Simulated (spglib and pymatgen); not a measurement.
## Ti₃CoS₆ structure problem

A powder of Ti$_{3}$CoS$_{6}$ is trigonal.

Simulated powder pattern, Ag Kα, λ = 0.560885 Å (kinematic, ideal powder, no thermal factors, no anomalous dispersion; the 18 strongest lines at most, above 1 %, up to 2θ = 30°):

```csv
2θ (°),I/Imax (%)
5.65,16
6.57,20
7.33,16
9.82,8.4
10.90,17
11.34,6.2
12.29,80
12.74,3.5
14.69,3.4
15.74,100
18.94,49
20.25,17
22.64,12
22.75,9.1
24.72,24
27.87,6.2
29.68,10
29.76,22
```

Question: Index the lines and give the lattice centring and cell parameters.

Answer: Centring R, a = b = 5.9038 Å, c = 17.0666 Å, α = β = 90.00°, γ = 120.00°. Lines: 5.65° (0003), 6.57° (1 0 -1 1), 7.33° (0 1 -1 2), 9.82° (1 0 -1 4), 10.90° (1 1 -2 0), 11.34° (0 1 -1 5), 12.29° (1 1 -2 3)+(2 -1 -1 3), 12.74° (0 2 -2 1), 14.69° (0 2 -2 4), 15.74° (2 -1 -1 6)+(1 1 -2 6), 18.94° (3 0 -3 0), 20.25° (2 -1 -1 9)+(1 1 -2 9), 22.64° (4 -2 -2 3)+(2 2 -4 3), 22.75° (0 0 0 12), 24.72° (2 2 -4 6)+(4 -2 -2 6), 27.87° (2 2 -4 9)+(4 -2 -2 9), 29.68° (1 4 -5 3)+(4 1 -5 3), 29.76° (3 0 -3 12)+(0 3 -3 12). The structure behind the pattern has space group R-3, hexagonal axes (No. 148); the lines alone need not fix it.

Coordinates from mp-1217185 of the Materials Project (computed, not measured). By spglib and pymatgen, symprec 0.01 Å.
